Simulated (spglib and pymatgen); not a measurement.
This cell was written in a non-standard basis with a shifted origin.

```xyz
29
Lattice="6.8972 -0.6520 2.4932 4.5187 10.4592 1.1066 -0.2404 -5.2883 10.1543" Properties=species:S:1:pos:R:3 pbc="T T T"
Nb     7.4419     3.4670    10.2478
Nb     4.9462    -1.0418    10.5257
Nb     7.4733    -0.3309     9.1678
Nb     7.4829     1.1927     4.2362
Nb     1.5045    -0.7165     9.2816
Nb     3.9501     1.5266     2.9592
Nb     5.9807     5.9229     9.3678
Nb     4.0054     3.8214     8.9751
Nb     4.0249    -0.0214     7.9161
Nb     9.5107     5.5892    10.6438
Nb     8.6633     2.4259     6.5966
Nb     5.2158     2.7889     5.3566
Te     2.8322    -3.0669    10.4193
Te     2.6914     2.3512     6.7982
Te     1.6041     0.3021     3.8255
Te     8.5518     4.0179    12.7509
Te     5.0644     0.0292     5.0537
Te     5.7169    -2.2455     8.1204
Te     4.1471     4.3014     3.2616
Te     8.3496     5.0479     8.1500
Te     7.6026     3.9747     4.5107
Te     2.2489    -1.9177     6.8668
Te     5.1073     4.3435    11.5057
Te     3.2717     1.1822    10.3147
Te     6.2693    -3.3832    11.7003
Te     6.7147     0.8553    11.5763
Te     6.1345     2.0257     8.0428
Te     4.9222     5.3874     6.8484
Tl     9.4429     7.1063     5.6639
```

**Question.** What is the symmetry of this crystal? Give space group, standard cell and sites.

**Answer.** Monoclinic, point group m, Pearson symbol mS58; the primitive cell holds 29 atoms. Sites, in one of the equivalent choices of origin:

Space group Cm (No. 8); a = 21.6781 Å, b = 7.3629 Å, c = 10.8461 Å, α = 90.00°, β = 119.99°, γ = 90.00°

| atom | site | symmetry | x | y | z |
|---|---|---|---|---|---|
| Nb | 2a | m | 0.3823 | 0.5000 | 0.8992 |
| Nb | 2a | m | 0.3808 | 0.0000 | 0.9000 |
| Nb | 2a | m | 0.1750 | 0.5000 | 0.6139 |
| Nb | 2a | m | 0.1756 | 0.0000 | 0.6133 |
| Nb | 2a | m | 0.3193 | 0.5000 | 0.4885 |
| Nb | 2a | m | 0.3172 | 0.0000 | 0.4856 |
| Nb | 4b | 1 | 0.3703 | 0.2439 | 0.1002 |
| Nb | 4b | 1 | 0.0749 | 0.2505 | 0.3904 |
| Nb | 4b | 1 | 0.4298 | 0.2559 | 0.5096 |
| Tl | 2a | m | 0.1244 | 0.5000 | 0.9986 |
| Te | 2a | m | 0.4586 | 0.0000 | 0.3353 |
| Te | 2a | m | 0.4580 | 0.5000 | 0.3314 |
| Te | 4b | 1 | 0.2917 | 0.2504 | 0.6667 |
| Te | 2a | m | 0.2617 | 0.0000 | 0.9355 |
| Te | 2a | m | 0.2647 | 0.5000 | 0.9375 |
| Te | 2a | m | 0.1566 | 0.0000 | 0.3392 |
| Te | 2a | m | 0.1571 | 0.5000 | 0.3409 |
| Te | 2a | m | 0.4539 | 0.0000 | 0.7205 |
| Te | 2a | m | 0.4562 | 0.5000 | 0.7267 |
| Te | 4b | 1 | 0.4892 | 0.2495 | 0.0635 |
| Te | 4b | 1 | 0.0932 | 0.2486 | 0.6647 |
| Te | 4b | 1 | 0.2926 | 0.2497 | 0.2719 |

Coordinates from mp-1220786 of the Materials Project (computed, not measured). (spglib and pymatgen; tolerance 0.01 Å.)
